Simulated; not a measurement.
Excitons in SiC (honeycomb monolayer).

The cell holds 2 atoms: 1 Si and 1 C. Its edges and angles: a = 3.097 Å, b = 3.097 Å, c = 23.200 Å, α = 90.0°, β = 90.0°, γ = 120.0°. Vacuum lies along c.

```xyz
2
Lattice="3.0966 0.0000 0.0000 -1.5483 2.6817 0.0000 0.0000 0.0000 23.2000" Properties=species:S:1:pos:R:3
Si    0.0000    1.7878   11.6000
C     1.5483    0.8939   11.6000
```

The structure was relaxed with PBE. The runs that relaxed it are not among those shown. PAW set soft_2, made with PBE.

A Bethe-Salpeter run (PBE orbitals; 18×18×1 mesh, bands v2 to c2, scissors 1.475 eV, screening to 100 eV, broadening 0.05 eV) has a direct gap of 4.03 eV among its transition levels; the Coulomb interaction is cut off across the vacuum.

Question: How strongly is the lowest exciton bound, is it bright, and where is the triplet?

The lowest singlet lies at 2.809 eV, 1.224 eV below the direct gap of 4.034 eV and is bright. The lowest triplet lies 91 meV below the lowest singlet; electron-hole exchange lifts the singlet. Averaged over the axes, the tallest peak within the window lies at 4.7 eV without the electron-hole terms and at 2.8 eV with them, not always the same feature; heights are per volume of the cell and fall as the vacuum grows.

Limits: static screening, a rigid shift from a G0W0 run not at the basis limit.

The run (G0W0 and BSE, PBE, SiC, 2 atoms, k-mesh 18×18×1, cutoff 420 eV, 110 empty bands, screening cutoff 100 eV, plasmon pole) took 43 s on 1 × NVIDIA H100 80GB HBM3 (shared by up to 3 runs) with 3 threads of AMD EPYC 7R13 (Zen 3), shared host.

[Paths, hosts, dates, memory and timing lines, banners, echoed tables and standing remarks are left out of the program output.]

[Logs are printed without paths, hosts, clocks, repeated set-up lines and the standing remarks that a program may print on its own settings, such as how far it seeks lower states.]

[Runs of the session that timed out or met a known fault of the program may be left out.]

[Cells called generated may have been cut or substituted from an entry of the Crystallography Open Database or the Materials Project.]

[Hosts, paths, dates, database ids (printed as entryN), source tags and the programs' standing remarks are cut or masked in the printed files.]
